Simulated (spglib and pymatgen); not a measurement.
MgWF6: one structure

A powder of MgWF6 is trigonal.

Simulated powder pattern, Cu Kα, λ = 1.54184 Å (kinematic, ideal powder, no thermal factors, no anomalous dispersion; the 18 strongest lines at most, above 1 %, up to 2θ = 90°):

| 2θ (°) | I/Imax (%) |
|---|---|
| 19.05 | 24 |
| 20.95 | 62 |
| 23.70 | 100 |
| 32.58 | 30 |
| 34.92 | 17 |
| 38.02 | 14 |
| 40.07 | 33 |
| 41.07 | 11 |
| 42.64 | 11 |
| 48.50 | 18 |
| 53.07 | 29 |
| 54.98 | 11 |
| 56.25 | 17 |
| 56.60 | 6.8 |
| 61.15 | 12 |
| 62.61 | 10 |
| 64.67 | 6.8 |
| 78.72 | 8.2 |

### Question
What lattice and cell parameters give these lines?

### Answer
Centring R, a = b = 5.1393 Å, c = 13.9740 Å, α = β = 90.00°, γ = 120.00°. Lines: 19.05° (0003), 20.95° (1 0 -1 1), 23.70° (0 1 -1 2), 32.58° (1 0 -1 4), 34.92° (1 1 -2 0), 38.02° (0 1 -1 5), 40.07° (1 1 -2 3)+(2 -1 -1 3), 41.07° (0 2 -2 1), 42.64° (2 0 -2 2), 48.50° (0 2 -2 4), 53.07° (2 -1 -1 6)+(1 1 -2 6), 54.98° (2 1 -3 1)+(3 -1 -2 1), 56.25° (1 2 -3 2)+(3 -2 -1 2), 56.60° (0 1 -1 8), 61.15° (2 1 -3 4)+(3 -1 -2 4), 62.61° (3 0 -3 0), 64.67° (1 2 -3 5)+(3 -2 -1 5), 78.72° (4 -1 -3 2)+(3 1 -4 2). The structure behind the pattern has space group R-3, hexagonal axes (No. 148); the lines alone need not fix it.

The structure is the DFT-relaxed one (GGA, GGA+U or r2SCAN) of Materials Project entry mp-1407403. (spglib and pymatgen; tolerance 0.01 Å.)
